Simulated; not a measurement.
All values below come from frozen-core CCSD(T)/cc-pVTZ // PBE0-D4/def2-SVP run with an electronic-structure code. The restricted HF reference is unstable towards unrestricted orbitals.

Input for the program:
```yaml
crystal:
  periodic: [false, false, false]
  atoms:
    - { symbol: O, position_ang: [2.655286, 0.077602, -0.016839] }
    - { symbol: C, position_ang: [1.438963, 0.092602, -0.007201] }
    - { symbol: C, position_ang: [0.5777, 1.260765, 0.04356] }
    - { symbol: C, position_ang: [-0.782249, 1.15087, 0.049522] }
    - { symbol: C, position_ang: [-1.424431, -0.120495, 0.00604] }
    - { symbol: C, position_ang: [-0.63266, -1.229251, -0.041953] }
    - { symbol: N, position_ang: [0.717966, -1.112508, -0.047587] }
    - { symbol: H, position_ang: [1.082282, 2.227324, 0.076493] }
    - { symbol: H, position_ang: [-1.395089, 2.055972, 0.088453] }
    - { symbol: H, position_ang: [-2.509529, -0.215923, 0.0105] }
    - { symbol: H, position_ang: [-1.031134, -2.245464, -0.07757] }
    - { symbol: H, position_ang: [1.302894, -1.941494, -0.083419] }
basis:
  gaussian: { orbitals: cc-pVTZ }
correlation:
  method: ccsd_t
```

Output:

```
Functional definition: HF
1642 factors; integrals over basis functions are off by at most 1.1e-3 eV
mean field evaluation 1: about -8747.9402 eV, gradient 4.6e1 eV
mean field evaluation 2: about -8748.3844 eV, gradient 4.6e1 eV
mean field evaluation 4: about -8753.2020 eV, gradient 6.4e0 eV
mean field evaluation 8: about -8753.3296 eV, gradient 6.1e-1 eV
mean field evaluation 16: about -8753.3346 eV, gradient 2.4e-6 eV
mean field -8753.33460150 eV, -321.6791133820 hartree, gradient 2.4e-6 eV, S^2 0.000000; 0 other end points of the search recorded, 0 dependent functions left out; unrestricted orbitals would lower it
7 core orbitals not correlated
reference -8753.33460150 eV, -321.6791133820 hartree; 18, 18 occupied and 255, 255 virtual orbitals, 1642 factors
second order -33.06052183 eV of doubles, -0.00000000 eV of singles
cycle   1  -32.43953080 eV  change    6.2e-1 eV  update   1.5e-1
cycle   2  -33.32204902 eV  change   -8.8e-1 eV  update   4.8e-2
cycle   3  -33.54117886 eV  change   -2.2e-1 eV  update   2.5e-2
cycle   4  -33.52624020 eV  change    1.5e-2 eV  update   7.7e-3
cycle   5  -33.51812348 eV  change    8.1e-3 eV  update   3.8e-3
cycle   6  -33.52061032 eV  change   -2.5e-3 eV  update   1.4e-3
cycle   7  -33.52032683 eV  change    2.8e-4 eV  update   5.7e-4
cycle   8  -33.51980445 eV  change    5.2e-4 eV  update   2.1e-4
cycle   9  -33.51988982 eV  change   -8.5e-5 eV  update   1.1e-4
cycle  10  -33.51999134 eV  change   -1.0e-4 eV  update   4.7e-5
cycle  11  -33.51992193 eV  change    6.9e-5 eV  update   2.9e-5
cycle  12  -33.51994432 eV  change   -2.2e-5 eV  update   1.3e-5
perturbative correction -1.72773554 eV, -0.0634931101 hartree
Total energy: -8788.58228137 eV, -322.9744417253 hartree
```

Cost: roughly 27 core-minutes.
